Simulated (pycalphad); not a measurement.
CALPHAD calculation (pycalphad, COST 507 light-alloy database (1999)), 1 atm. The database dates from 1999; later assessments differ in places, in temperatures and in the compounds included. Kinetics are ignored, which matters at the lower temperatures.

# Ce-69.15Al (at.%): equilibrium cooling sequence

| T (°C) | phases above | phases below |
|---|---|---|
| 1474.7 | LIQUID | AL2_CEND + LIQUID |
| 1237.6 | AL2_CEND + LIQUID | AL11_CEND3H + AL2_CEND |
| 1134.9 | AL11_CEND3H + AL2_CEND | AL2_CEND + AL3_CEND |

Changes were sought between steps of 40 K, so a narrower field can be missed.

Database names, with the compositions (at.%) that they take in these runs: AL2_CEND: Al 67 Ce 33; AL11_CEND3H: Al 79 Ce 21; AL3_CEND: Al 75 Ce 25.
